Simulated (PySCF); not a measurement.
# A small calculation by hand: chemical shift, span and skew from a shielding tensor

Al(AsH2)(F)(Me) (CH₅AlAsF), SMILES [F][Al]([CH3])[AsH2]. Atoms are numbered in the order given.

```xyz
9

Al    -0.9481     0.2787     0.2670
As     1.2919    -0.4524    -0.3538
H      1.7572    -0.3099     1.0970
H      1.6797     0.9885    -0.7014
F     -1.6167    -0.4872     1.5988
C     -2.0543     1.5779    -0.6721
H     -3.0524     1.1598    -0.8876
H     -1.6064     1.9150    -1.6205
H     -2.2108     2.4687    -0.0384
```
Charge 0, spin multiplicity 1.

Geometry: B3LYP-D3(BJ)/def2-SVP. The structure was generated by enumeration; whether it is a known compound was not checked.

GIAO shieldings from PBE/pcSseg-1 (PySCF), non-relativistic, no solvent. The symmetric part of the tensor of C6 has the principal values 176.8, 180.3, 197.1 ppm. The same nucleus in TMS has σ = 182.0 ppm at this level (PySCF, at its B3LYP-D3(BJ)/def2-TZVP geometry).

Question: Work out the isotropic shielding, the ¹³C shift against TMS, the span and the skew.

Answer: 
σ(iso) = (σ11 + σ22 + σ33)/3 = 184.7 ppm. δ = σ(ref) − σ(iso) = 182.0 − (184.7) = -2.7 ppm.
Span Ω = σ33 − σ11 = 20.3 ppm. Skew κ = 3(σ(iso) − σ22)/Ω = 0.66. Tumbling in solution averages the tensor to δ; in a static solid the shielding alone would spread this spin-1/2 line over Ω.
